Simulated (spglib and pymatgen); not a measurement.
Simulated powder pattern, Cu Kα, λ = 1.54184 Å (kinematic, ideal powder, no thermal factors, no anomalous dispersion; the 14 strongest lines at most, above 1 %, up to 2θ = 90°):

| 2θ (°) | I/Imax (%) |
|---|---|
| 23.94 | 28 |
| 31.17 | 100 |
| 36.85 | 84 |
| 40.67 | 29 |
| 49.01 | 29 |
| 56.03 | 11 |
| 60.70 | 15 |
| 62.87 | 28 |
| 63.41 | 11 |
| 66.38 | 15 |
| 68.97 | 12 |
| 78.42 | 9.6 |
| 86.76 | 12 |
| 87.25 | 9.4 |

Task: Which structure gives this pattern?
A. YbAgGe, P-62m (No. 189), a = b = 7.0866 Å, c = 4.4129 Å, α = β = 90.00°, γ = 120.00°
B. YbBiAu, P6₃mc (No. 186), a = b = 4.8439 Å, c = 7.7949 Å, α = β = 90.00°, γ = 120.00°
C. Yb(SiAg)2, I4/mmm (No. 139), a = b = 4.2778 Å, c = 10.5239 Å, α = β = γ = 90.00°
D. YbAgBi, P6₃mc (No. 186), a = b = 4.8781 Å, c = 7.8213 Å, α = β = 90.00°, γ = 120.00°

Result: D, YbAgBi, P6₃mc (No. 186), a = b = 4.8781 Å, c = 7.8213 Å, α = β = 90.00°, γ = 120.00°

Other candidates: Yb(SiAg)2, DFT-relaxed, Materials Project mp-10668; YbAgGe, DFT-relaxed, Materials Project mp-9776; YbBiAu, DFT-relaxed, Materials Project mp-1077471.

Structure: Materials Project mp-1071555, relaxed with DFT. Worked out with spglib and pymatgen to 0.01 Å.
